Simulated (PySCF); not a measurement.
The numbers are results of PBE-D3(BJ)/def2-TZVP // B3LYP-D3(BJ)/def2-TZVP in PySCF, not measurements. All species are isolated molecules in the gas phase. One relaxed conformer stands for a flexible species; it need not be the lowest. Delta-SCF ions had no search for a lower state. Excitations are Tamm–Dancoff values on a coarser integration grid. The basis has no diffuse functions, so Rydberg states are missing or too high.

Reference species (SMILES): `N=C=CO` (neutral, multiplicity 1).

```
Property                                  Result
--------------------------------------  --------
T1 excitation (TDA)                      2.63 eV
vertical ionisation energy (Delta-SCF)   8.41 eV
LUMO                                    -1.97 eV
HOMO                                    -4.91 eV
```

Changed species: `C(=O)=CN`.

Question: Predict the effect on the T1 excitation (TDA), vertical ionisation energy (Delta-SCF), LUMO and HOMO.

Answer: the T1 excitation (TDA) increases by 0.40 eV, to 3.03 eV; the vertical ionisation energy (Delta-SCF) rises by 0.77 eV, to 9.18 eV; the LUMO falls by 0.27 eV, to -2.24 eV; the HOMO falls by 0.64 eV, to -5.55 eV.
